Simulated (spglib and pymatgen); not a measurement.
Space group I4mm (No. 107); a = b = 4.2188 Å, c = 9.8026 Å, α = β = γ = 90.00°

```csv
atom,site,symmetry,x,y,z
Sm,2a,4mm,0.0000,0.0000,0.9982
Si,2a,4mm,0.0000,0.0000,0.4143
Si,4b,2mm.,0.0000,0.5000,0.2639
Ir,2a,4mm,0.0000,0.0000,0.6536
```

Task: What layers does a cut along (100) meet, and what is the surface unit cell?

Result: Surface mesh 4.219 Å × 9.803 Å, angle 90.0°, area 41.36 Å². The stacking repeats (up to a lateral shift) every 2.109 Å. Layers (atoms within 0.1 Å grouped), per mesh:

```csv
layer,height (Å),atoms,gap to next (Å)
1,0.00,Ir Si3 Sm,2.11
```

Structure: Materials Project mp-1068639, relaxed with DFT. By spglib and pymatgen, symprec 0.01 Å.
